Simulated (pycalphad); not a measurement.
# Effect of Cu content in Ni-Cu

Computed with pycalphad from the COST 507 light-alloy database (1999), at 1 atm. The database dates from 1999; later assessments differ in places, in temperatures and in the compounds included. Phase fractions are per mole of atoms. Kinetics are ignored, which matters at the lower temperatures.

| alloy | liquidus (K) | first solid | solidus (K) | phases at 700 K |
|---|---|---|---|---|
| Ni-0.97Cu (at.%) | 1725 | fcc | 1725 | fcc 1.00 |
| Ni-2.91Cu (at.%) | 1720 | fcc | 1717 | fcc 1.00 |
| Ni-3.88Cu (at.%) | 1717 | fcc | 1713 | fcc 1.00 |
| Ni-7.76Cu (at.%) | 1705 | fcc | 1699 | fcc 1.00 |
